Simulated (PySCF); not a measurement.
Gas-phase reaction: 4 CH₂Cl = 4 Cl + C₄H₈ (isobutene)

Method: PySCF energies (xtb for GFN2) plus ideal-gas RRHO corrections (1 bar). † marks an energy on the PBE0/def2-TZVP geometry and frequencies; other levels use their own. 6-31G* has spherical d functions here. Open shells (unrestricted): CH₂Cl (multiplicity 2), Cl (multiplicity 2, electronic degeneracy 6); the rest are closed-shell singlets. GFN2 has no spin-polarisation term. Spin-orbit splitting is ignored; it lowers the true energy and changes the entropy of Cl. B3LYP is the form with VWN-RPA correlation. CH₂Cl: computed as isolated molecules; such fragments, hydroxides, amides, oligomers or adducts are transient or little studied in the gas. The harmonic model lacks anharmonicity and excited electronic states, which grow with temperature; levels with a mode under 35 cm⁻¹ are left out. Internal rotation in C₄H₈ (isobutene) is treated as a harmonic vibration of one conformer, which makes the entropy rough. Warning, point group unlike the PBE0 one: CH₂Cl (B3LYP/6-31G*, HF/6-31G*).

```csv
level,"ΔE electronic, kJ","ΔH°(298 K), kJ","ΔS°(298 K), J/K","ΔG°(800 K), kJ"
B3LYP/6-31G*,-49,-10,-61,41
B3LYP/def2-TZVP†,-6,32,-23,52
GFN2-xTB,-171,-128,-36,-97
HF/6-31G*,-157,-115,-29,-91
HF/def2-TZVP†,-120,-81,-23,-62
PBE/def2-TZVP†,64,102,-23,122
PBE0/def2-QZVP†,37,75,-23,94
PBE0/def2-SVP†,-19,19,-23,38
ωB97X-V/def2-TZVP†,-1,38,-23,57
```
ΔH° is lowest at GFN2-xTB and highest at PBE/def2-TZVP†. No reference value is set beside these.
